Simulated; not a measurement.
# Sb in place of As at several sites of NaAlAs2O7 (P2_1/c) (88 atoms), part 2 of 2

Aim: make Sb in place of As at several sites of NaAlAs2O7 (P2_1/c) (88 atoms), relax each, and compare their energies.

Kohn-Sham DFT, PBE, PAW (set soft_2), plane waves.

The cell: 8 Na, 8 Al, 16 As and 56 O. The Brillouin zone is sampled at Γ only, in a cell whose shortest periodic width is 8 Å.

So far. Step 2 (Single point at the start): The r.m.s. force at the start is 1.6 eV/Å. Step 3 (Relaxation): The relaxation converged after 4 steps, 5.57 eV below its start, with a largest force component of 0.035 eV/Å.

## 4. Single point at the relaxed geometry

One more single point at the end of the walk gives the fuller output and checks the residual forces.

Contents of input.yaml:

```yaml
crystal:
  lattice:
    - [13.8228, 0.0, 0.0]
    - [0.0, 8.1345, 0.0]
    - [-2.87171, 0.0, 9.10235]
  atoms:
    - { symbol: Na, position: [0.40316, 0.14038, 0.4717] }
    - { symbol: Na, position: [0.09605, 0.6404, 0.02643] }
    - { symbol: Na, position: [0.09606, 0.86023, 0.52715] }
    - { symbol: Na, position: [0.4033, 0.3603, 0.97202] }
    - { symbol: Al, position: [0.13889, 0.27385, 0.49362] }
    - { symbol: Al, position: [0.36052, 0.77422, 0.00569] }
    [... 76 atom lines left out ...]
    - { symbol: O, position: [0.53403, 0.31826, 0.58206] }
    - { symbol: O, position: [0.9649, 0.81786, 0.91707] }
    - { symbol: O, position: [0.95244, 0.60549, 0.12343] }
    - { symbol: O, position: [0.54681, 0.10565, 0.37592] }
    - { symbol: O, position: [0.54704, 0.39537, 0.87595] }
    - { symbol: O, position: [0.95267, 0.895, 0.62346] }
kpoints:
  mp_grid: { grid: [1, 1, 1] }
hamiltonian:
  xc: pbe
scf:
  occupations: { method: fixed }
output:
  forces: true
  stress: true
  populations: true
  dos:
    method: { smearing: { sigma: 0.08 } }
    de: 0.1
    projected: { site_lists: { Al: [Al], As: [As], Na: [Na], O: [O] } }
  eigenvalues: true
  write_density: true
  write_potential: true
  volumetric_format: npy
```

On the command line:

```
> dft run input.yaml --threads 4 --pin off --max-ram 8192MiB --backend cpu --events-out ev --progress --plain --runs-dir out
```

Numbers of over 12 decimals in the logs are rounded to 6 here.

Output:

```text
[...]
Crystal: 88 atoms, lattice volume = 1023.482 Å³
Basis set: ecut = 420 eV, 19997 PW (Γ), exchange–correlation on 192×120×128 points (8 copies of the dense FFT grid, shifted against one another)
Bands: 424, of which v1, the nominal top of the filled ones, is band 336 counted from 1 (335 counted from 0)
Symmetry: 1 space group operations
[...]
k-points: 1
[...]
SCF iter   1: F=—  HF=-125680.792096 eV  |F-HF|=—  |Δ(HF+E_count)|=         —  Δρ=2.16e-3  dr2=3.05e-2  ethr=1.77e-3  ⟨swp⟩=4.0  Hψ=1491  notcnv=0  defer=85
[...]
SCF iter   8: F=-125680.789966 eV  HF=-125680.789966 eV  |F-HF|=8.15e-9  |Δ(HF+E_count)|=   1.77e-7  Δρ=2.34e-6  dr2=4.30e-8  ethr=1.49e-11  ⟨swp⟩=16.0  Hψ=3091  notcnv=0
SCF 1 converged in 8 iterations: F = -125680.789966 eV  dr2 = 4.30e-8
[...]
SCF converged after 8 iterations
Free energy (F): -125680.789966 eV
[...]
Internal energy: -125680.789966 eV  (E = F + TS)
E sigma→0 (E₀):  -125680.789966 eV
Fermi energy:    5.703431 eV
[...]
--- Forces (eV/Å), atoms counted from 1 ---
  atom   1  Na    -0.00831082     0.00020830     0.00274626
  atom   2  Na     0.01346405    -0.00023051     0.01171134
  atom   3  Na     0.00997750    -0.00014517     0.00180377
  atom   4  Na    -0.00787829     0.00009967     0.00195201
  atom   5  Al     0.00054787    -0.00140858     0.00007326
  atom   6  Al     0.00735693     0.00198194    -0.00353884
  atom   7  Al     0.00477893     0.00067236     0.00034370
  atom   8  Al     0.00366570     0.00374945     0.00259151
  atom   9  As    -0.02013681    -0.01495161     0.00869611
  atom  10  As     0.02435415    -0.00619482    -0.00902566
  atom  11  As     0.01867828     0.01444256    -0.00045996
  atom  12  As     0.00404910     0.00661243     0.01262347
  atom  13  As     0.02233285     0.00481931    -0.01325858
  atom  14  As    -0.01472903     0.00626981     0.02623629
[...]
atom  87  O     -0.00796024     0.00956129    -0.01785318
  atom  88  O     -0.00204055    -0.00187616     0.01280007
  max |Σ_I F_I| component: 5.79e-6 eV/Å
--- Stress (GPa, compression-positive) ---
        4.130643      -0.006567       0.298002
       -0.006567       4.453404       0.004112
        0.298001       0.004112       4.758070
  P = ⅓ Tr σ = 4.4474 GPa (44.474 kbar)
--- Band table (eV) ---
[...]
--- Löwdin populations: 88 sites ---
  site symbol       q [e]
     0     Na      8.2120
     1     Na      8.2119
     2     Na      8.2120
[...]
87      O      6.7765
  spilling = 0.006693 (of n_electrons = 672.000000)
```

Run time: 16 s. Hardware: 4 threads of Arm Neoverse V2, shared host; peak memory 1.5 GiB.

Numbers from this run:

| Quantity | Value |
| --- | --- |
| free energy | -125680.7900 eV |
| free energy per atom | -1428.1908 eV/atom |
| SCF cycles | 8 |
| pressure | 4.447 GPa |
| r.m.s. force component | 0.00876 eV/Å |
| longest force | 0.03836 eV/Å |
| Fermi energy | 5.703 eV |
| gap (highest filled to lowest empty level) | 3.078 eV |
| spilling of the projection | 0.006693 |

Löwdin charges by element and coordination (they lack the spilled electrons, 0.051 e an atom on average):

```csv
element,coordination,atoms,mean charge (e),spread,least,most
Al,all,8,1.21,1.0e-4,1.21,1.21
As,all,16,1.93,0.0059,1.92,1.93
Na,all,8,0.788,0,0.788,0.788
O,all,56,-0.755,0.0161,-0.777,-0.723
O,2,16,-0.749,0.001,-0.750,-0.748
O,3,32,-0.753,0.0178,-0.772,-0.723
O,4,8,-0.776,2.0e-4,-0.777,-0.776
```

Density of states as counts of states in windows of 1 eV (from the Fermi level), total and the larger projections:

```csv
from (eV),to (eV),total,O p,As p,As s,O s
-10,-9,17.8,8.1,0.7,4.9,3.2
-9,-8,9.9,4.7,0.2,2.4,2.0
-8,-7,4.2,1.9,0.1,1.1,1.0
-7,-6,14.6,10.1,2.8,0.2,0.3
-6,-5,35.2,24.6,6.2,0.3,1.7
-5,-4,39.0,28.4,5.9,0.2,2.5
-4,-3,23.5,19.7,1.4,0.0,0.9
-3,-2,55.1,50.0,1.2,0.1,1.2
-2,-1,73.8,70.3,1.0,0.1,0.7
-1,0,60.2,58.6,0.4,0.0,0.3
0,1,2.6,2.5,0.0,0.0,0.0
1,2,0.0,0.0,0.0,0.0,0.0
2,3,0.1,0.0,0.0,0.0,0.0
3,4,1.9,0.5,0.0,0.5,0.5
4,5,14.4,6.0,0.8,4.8,1.5
```

The curve was stored every 0.10 eV, coarse against its broadening of 0.08 eV, so these counts are rough.

With fixed occupations the program's Fermi level is the highest filled level; weight inside the gap is the broadening of levels at its edges.

Between -26 and -10 eV lie 160 more states.

The stored curve holds about 496 of the 672 electrons; the rest, give or take the few that broadening carries across the Fermi level, lie in deeper levels below its range.

The levels nearest the highest filled one (over half full), pooled over k-points and spins:

```csv
level less the highest filled one (eV),occupation
-0.399,2
-0.382,2
-0.143,2
-0.0899,2
-0.0201,2
0,2
3.08,0
4.17,0
4.21,0
4.49,0
4.57,0
4.66,0
```

Electrostatic potential energy in the ac plane at fractional y = 0.105, with atoms of As and O within 0.2 Å of it. With pseudopotentials it is smooth inside the atoms' cores, unlike the true potential.

Ten even steps from '0' (-35 eV) to '9' (13 eV), each cell a mean:
```
999877789999999999999998778999999999999
999878899988899999999987788998888999999
986227998655689999989832489875557899998
872028985576476458888511598757755754788
885479865998550016788645898579965200477
899999855996540037789999997579755101678
999999864555775688889999997545578657888
999999732678999999999999985247899999999
999998200699999999999999950028999999999
999996002899999988999999820059999999899
999998458999998777899999964699999987788
999999999999987214899999989999999841268
998899999999984004899989999999999710178
842489999999985137996226999999998732689
400289999999988789981005999999999878899
300599999999999999971027999999999999999
645789999999999999985468999999999999998
544689999999999999865457899999999999987
565589999889999998645546899988999999985
555689984127999998645557999721599999974
446899960017999998754478998200499999976
646899851159999999875479998302899999988
768988887899999999986789888779999999999
999887789999999999999998778899999999999
```
Columns run along a (13.8 Å; values clipped at the 3rd and 97th percentile), rows up along c (9.5 Å). Atoms in or near the plane, at fractional coordinates: As at (0.26, 0.79), O at (0.18, 0.61), O at (0.23, 0.13), O at (0.38, 0.78), O at (0.05, 0.38), As at (0.76, 0.79), O at (0.68, 0.61), O at (0.73, 0.13), O at (0.88, 0.78), O at (0.55, 0.38).

Valence density in the ac plane at fractional y = 0.105, with atoms of As and O within 0.2 Å of it. It is the smooth field of the valence electrons, not physical close to the nuclei.

Values in e/Å³, 13 rows by 16 columns, each cell a mean:
```
 0  0  0  0  0  0  0  0  0  0  0  0  0  0  0  0
 1  3  1  0  2  0  1  0  1  3  1  0  2  0  1  0
 1  2  0  5 13  2  4  1  1  2  0  5 13  2  4  1
 0  0  0  2  2  1  1  0  0  0  0  2  2  1  1  0
 0  0  2  3  0  0  0  0  0  0  2  3  0  0  0  0
 0  0  2  2  0  0  0  0  0  0  2  2  0  0  0  0
 0  0  0  0  0  0  7  1  0  0  0  0  0  0  7  1
 3  2  0  0  0  0  2  0  3  2  0  0  0  0  2  0
 3  2  0  0  0  0  0  0  3  2  0  0  0  0  0  0
 1  0  0  0  0  0  0  0  1  0  0  0  0  0  0  0
 2  1  0  2  2  0  0  0  2  1  0  2  2  0  0  0
 1  1  0  4  2  0  0  0  1  1  0  4  2  0  0  0
 1  0  0  1  0  0  0  0  1  0  0  1  0  0  0  0
```
Columns run along a (13.8 Å), rows up along c (9.5 Å). Atoms in or near the plane, at fractional coordinates: As at (0.26, 0.79), O at (0.18, 0.61), O at (0.23, 0.13), O at (0.38, 0.78), O at (0.05, 0.38), As at (0.76, 0.79), O at (0.68, 0.61), O at (0.73, 0.13), O at (0.88, 0.78), O at (0.55, 0.38).

The highest filled and lowest empty levels differ by 3.08 eV at Γ alone; the mesh holds the band edges only if they fold onto it, so the gap at this level can be narrower or closed, while semilocal functionals tend to narrow gaps against experiment. Mean Löwdin charges: Al +1.21, As +1.93, Na +0.79, O -0.76 e (they miss 0.67 % of the electrons, so they add up to more than the cell's charge).

## 5. Sb on a site of As, site As54

The site has 4 bonded neighbours (O4) at 1.71 Å on average, by cutoffs that count no bonds between two metal atoms or like ions. The change is made in the relaxed cell and the atoms are relaxed again, with spin allowed.

Contents of input.yaml:

```yaml
crystal:
  lattice:
    - [13.8228, 0.0, 0.0]
    - [0.0, 8.1345, 0.0]
    - [-2.87171, 0.0, 9.10235]
  atoms:
    [... atom lines 1 to 50 left out ...]
    - { symbol: Al, position: [0.8605, 0.72643, 0.50594] }
    - { symbol: Al, position: [0.63908, 0.22663, 0.9936] }
    - { symbol: As, position: [0.756, 0.41132, 0.29161] }
    - { symbol: Sb, position: [0.74328, 0.91116, 0.20808], spin: 0.6 }
    - { symbol: As, position: [0.74316, 0.58941, 0.70782] }
    - { symbol: As, position: [0.75607, 0.0892, 0.79156] }
    - { symbol: As, position: [0.97203, 0.53499, 0.29646] }
    [... atom lines 58 to 88 left out ...]
magnetization:
  spin_polarized: true
kpoints:
  mp_grid: { grid: [1, 1, 1] }
hamiltonian:
  xc: pbe
scf:
  occupations: { method: fermi_dirac, width: 0.025 }
  lower_state_search: "off"
output:
  forces: true
  eigenvalues: true
relax:
  f_tol: 0.05
  max_steps: 90
```

Output:

```text
[...]
Crystal: 88 atoms, lattice volume = 1023.482 Å³
Basis set: ecut = 420 eV, 19997 PW (Γ), exchange–correlation on 192×120×128 points (8 copies of the dense FFT grid, shifted against one another)
Bands: 426, of which v1, the nominal top of the filled ones, is band 336 counted from 1 (335 counted from 0)
Symmetry: 1 space group operations
[...]
k-points: 1
[...]
Starting moments: Σ|m| = 3 μB on 5 of 88 sites
[...]
SCF iter   1: F=—  HF=-127335.944682 eV  |F-HF|=—  |Δ(HF+E_count)|=         —  Δρ=5.61e-2 (↑5.05e-2 ↓5.61e-2)  dr2=9.51e1  dr2_m=1.37e0  M=0.000 μB ∫|m|=0.418 μB  β_m=0.30  ethr=3.10e-3  ⟨swp⟩=6.0  Hψ=3400  notcnv=0  defer=4
[...]
spin=Collinear: Resta preconditioning applied to the charge; magnetization (m = ρ↑ − ρ↓) channel mixes plain (no charge-response kernel on spin).
SCF iter   2: F=—  HF=-127315.680371 eV  |F-HF|=—  |Δ(HF+E_count)|=    2.03e1  Δρ=3.35e-2 (↑3.05e-2 ↓3.35e-2)  dr2=3.22e1  dr2_m=7.05e-1  M=0.000 μB ∫|m|=0.331 μB  β_m=0.30  ethr=3.10e-3  ⟨swp⟩=2.0  Hψ=1494  notcnv=0  defer=162
SCF iter   3: F=—  HF=-127307.077698 eV  |F-HF|=—  |Δ(HF+E_count)|=    8.60e0  Δρ=1.60e-2 (↑1.60e-2 ↓1.55e-2)  dr2=5.81e0  dr2_m=3.68e-1  M=0.000 μB ∫|m|=0.343 μB  β_m=0.30  ethr=3.10e-3  ⟨swp⟩=3.0  Hψ=1382  notcnv=0  defer=162
[...]
SCF iter   7: F=—  HF=-127305.562308 eV  |F-HF|=—  |Δ(HF+E_count)|=   2.08e-2  Δρ=1.88e-3 (↑1.84e-3 ↓1.88e-3)  dr2=3.80e-3  dr2_m=3.11e-2  M=0.000 μB ∫|m|=0.100 μB  β_m=0.30  ethr=4.20e-6  ⟨swp⟩=2.0  Hψ=1027  notcnv=0  defer=162
[...]
spin-set hold released at iteration 7 (site moments contracting): the magnetisation degrees of freedom join the quasi-Newton model from the next iteration; the mixer history was flushed
SCF iter   8: F=—  HF=-127305.567267 eV  |F-HF|=—  |Δ(HF+E_count)|=   4.96e-3  Δρ=1.39e-3 (↑1.36e-3 ↓1.39e-3)  dr2=2.12e-3  dr2_m=1.72e-2  M=0.000 μB ∫|m|=0.078 μB  β_m=0.65  ethr=5.66e-7  ⟨swp⟩=2.0  Hψ=1362  notcnv=0  defer=162
[...]
SCF iter  12: F=-127305.575095 eV  HF=-127305.575096 eV  |F-HF|=4.09e-7  |Δ(HF+E_count)|=   5.33e-6  Δρ=7.01e-6 (↑6.95e-6 ↓7.01e-6)  dr2=1.94e-6  dr2_m=1.43e-8  M=0.000 μB ∫|m|=0.000 μB  ethr=1.71e-9  ⟨swp⟩=2.0  Hψ=2570  notcnv=0
WARN: the starting moments were not kept: the SCF closed with an absolute magnetisation of 1.2e-4 μB, where they sum to 3 μB in size (5 sites). That is at most 0.1 of that sum. Measured as dr2_m measures the in/out step, that magnetisation stands 1.1e-9 eV from none, [...]
SCF 1 converged in 12 iterations: F = -127305.575095 eV  dr2 = 1.94e-6
[...]
relax step   1: F+E_penalty+E_count = -127305.57509547 eV  Δ(F+E_penalty+E_count) = +0.000e0 eV  max|allowed force component| = 9.516e0 eV/Å  Δτ_max = 0.0000 Å  (12 SCF iters, dr2 threshold 6.25e-5 eV, accepted)
[...]
relax step   2: F+E_penalty+E_count = -127308.02430163 eV  Δ(F+E_penalty+E_count) = -2.449e0 eV  max|allowed force component| = 1.669e0 eV/Å  Δτ_max = 0.1454 Å  (6 SCF iters, dr2 threshold 1.00e-4 eV, accepted)
[...]
relax step   3: F+E_penalty+E_count = -127308.22920203 eV  Δ(F+E_penalty+E_count) = -2.049e-1 eV  max|allowed force component| = 9.762e-1 eV/Å  Δτ_max = 0.2000 Å  (7 SCF iters, dr2 threshold 1.00e-4 eV, accepted)
[...]
relax step   4: F+E_penalty+E_count = -127308.31699584 eV  Δ(F+E_penalty+E_count) = -8.779e-2 eV  max|allowed force component| = 1.596e-1 eV/Å  Δτ_max = 0.0564 Å  (6 SCF iters, dr2 threshold 5.96e-5 eV, accepted)
[...]
relax step   5: F+E_penalty+E_count = -127308.32441699 eV  Δ(F+E_penalty+E_count) = -7.421e-3 eV  max|allowed force component| = 5.899e-2 eV/Å  Δτ_max = 0.0141 Å  (8 SCF iters, accepted)
[...]
relax step   6: F+E_penalty+E_count = -127308.32225640 eV  Δ(F+E_penalty+E_count) = +2.161e-3 eV  max|allowed force component| = 1.058e-1 eV/Å  Δτ_max = 0.0692 Å  (9 SCF iters, rejected (line search))
[...]
relax step   7: F+E_penalty+E_count = -127308.32744967 eV  Δ(F+E_penalty+E_count) = -3.033e-3 eV  max|allowed force component| = 4.570e-2 eV/Å  Δτ_max = 0.0346 Å  (9 SCF iters, accepted)
SCF converged after 9 iterations
Magnetization: 0.0000 μB (336.0000 up, 336.0000 down)
Absolute magnetization: 0.0000 μB (∫|ρ↑−ρ↓|, with the PAW one-centre terms)
[...]
Per-site moments (μB) at R_I (Å): [(-9.611213283160505e-12, 0.928800), (1.66967982046792e-10, 0.923131), (-1.1305293733198105e-10, 0.928237), (3.252076291483985e-11, 0.928177), (2.954344057319106e-10, 0.771502), [...]
Free energy (F): -127308.327450 eV
[...]
Internal energy: -127308.327450 eV  (E = F + TS)
E sigma→0 (E₀):  -127308.327450 eV
Fermi energy:    7.387626 eV
[...]
Σ components = -127308.327450   (vs F -127308.327450, Δ=0.00e0)
--- Forces (eV/Å), atoms counted from 1 ---
  atom   1  Na    -0.00032528    -0.00220412    -0.00290529
  atom   2  Na     0.00276082    -0.00013109    -0.00064807
  atom   3  Na    -0.01482688     0.01570858     0.00278661
  atom   4  Na     0.00214644     0.00380423     0.00009299
[...]
atom  88  O      0.00056463    -0.00798244     0.00155352
  max |Σ_I F_I| component: 1.91e-5 eV/Å
--- Band table (eV) ---
[...]
--- Relaxed structure (7 steps of the walk, 6 accepted, 0 SCFs on fresh bases) ---
  F+E_penalty+E_count = -127308.32744967 eV   max|allowed force component| = 4.570e-2 eV/Å
  atoms:
    - { symbol: Na, position: [0.403480, 0.138868, 0.469828] }
    - { symbol: Na, position: [0.097117, 0.638261, 0.027126] }
    - { symbol: Na, position: [0.097345, 0.859299, 0.529005] }
    - { symbol: Na, position: [0.402948, 0.361138, 0.973257] }
[...]
- { symbol: O, position: [0.961031, 0.885658, 0.634106] }
```

Elapsed: 3 min, on 4 threads; peak memory 2.5 GiB.

The program notes that starting moments were not kept.

The relaxation converged after 7 steps, 2.75 eV below its start, with a largest force component of 0.046 eV/Å.

Local excerpt of 10 atoms (numbers count through the whole input) about the Sb atom, after relaxation; x, y, z are measured from there.

```csv
atom,x,y,z,distance (Å),bonds
Sb54,0.00,0.00,0.00,0.00,4
O66,-0.02,1.68,-0.76,1.85,2
O62,0.36,0.04,1.82,1.86,3
O70,0.41,-1.48,-1.09,1.88,3
O74,-1.99,-0.30,0.08,2.02,3
O78,2.29,0.15,-0.48,2.34,2
O65,-0.30,-2.51,1.41,2.89,2
Al50,2.05,-1.21,-1.90,3.04,6
Al51,0.62,-1.52,2.77,3.21,6
Na46,-1.73,-2.18,-1.67,3.25,6
```

The column of bonds counts only the pairs O-As within 2.23 Å, O-Al within 2.38 Å, O-Na within 2.83 Å, O-Sb within 2.25 Å; other neighbours, such as metal atoms beside each other in a compound, aren't counted, and periodic images can show an atom twice.

The largest move is 0.23 Å, by O70.

## 6. Sb on a site of As, site As60

The site has 4 bonded neighbours (O4) at 1.71 Å on average. 

Input and log are left out; they have the form of those shown for this kind of step.

It took 5.9 min on 4 threads of Arm Neoverse V2, shared host; peak memory 2.5 GiB.

The relaxation converged after 14 steps, 2.73 eV below its start, with a largest force component of 0.024 eV/Å.

A closer look about the Sb atom, after relaxation: 13 atoms, nearest first, numbered in the order of the input, with positions taken from that point.

```csv
atom,x,y,z,distance (Å),bonds
Sb60,0.00,0.00,0.00,0.00,4
O84,-0.14,-1.42,1.23,1.88,3
O88,0.31,-0.64,-1.75,1.88,4
O36,1.66,0.79,0.41,1.88,2
O76,-0.97,1.72,-0.47,2.03,4
O68,-2.21,-0.26,0.43,2.27,2
O38,0.15,1.59,2.42,2.90,3
As56,-2.67,1.26,-0.26,2.97,4
Al50,-1.88,-1.65,1.88,3.13,6
Al8,1.94,2.07,1.71,3.31,6
Na45,0.11,1.38,-3.04,3.34,7
Al51,-0.55,-1.97,-2.77,3.44,6
O71,-2.27,-1.82,-1.93,3.49,3
```

The column of bonds counts only the pairs O-As within 2.23 Å, O-Al within 2.38 Å, O-Na within 2.88 Å, O-Sb within 2.25 Å; other neighbours, such as metal atoms beside each other in a compound, aren't counted, and periodic images can show an atom twice.

The largest move is 0.74 Å, by O68.

## 7. The sites compared

All these cells hold the same atoms, so their energies can be compared with no chemical potential.

```csv
site,neighbours,mean distance (Å),atoms within 6 Å,energy over the best site (eV),before relaxation (eV),gain on relaxing (eV)
As54,O4,1.71,74,0.00,0.00,2.75
As60,O4,1.71,75,0.08,0.06,2.73
```

Neighbours are those of the relaxed host within 2.23 Å (O-As); other pairs aren't counted.

## 8. Findings

The cheapest site is As54 (4 neighbours, O4); the dearest, As60 (4 neighbours, O4), costs 0.082 eV more. Sites with the same first shell differ by up to 0.08 eV, from their geometry, farther neighbours or both. Relaxation gains 2.7 to 2.8 eV and leaves the best site the same.

**Limits.** Defects are neutral and interact with their images. The reference ran with fixed occupations, but 2 of the 2 defect cells with fermi-dirac smearing of 0.025 eV, spin polarised. In the spin-polarised runs the search for a state of lower energy was switched off. Only 2 of the 16 As sites were tried; unless symmetry makes the others alike to these, a cheaper one may exist. Forces of over 1 eV/Å at the start, largest on As, show that the listed positions lie far from a minimum at this level. The pressure of 4.4 GPa says that the cell would expand at this level of theory.

The DFT runs together took 9.8 min of wall time.

[Logs are printed without paths, hosts, clocks, repeated set-up lines and the standing remarks that a program may print on its own settings, such as how far it seeks lower states.]

[Hosts, paths, dates, database ids (printed as entryN), source tags and the programs' standing remarks are cut or masked in the printed files.]
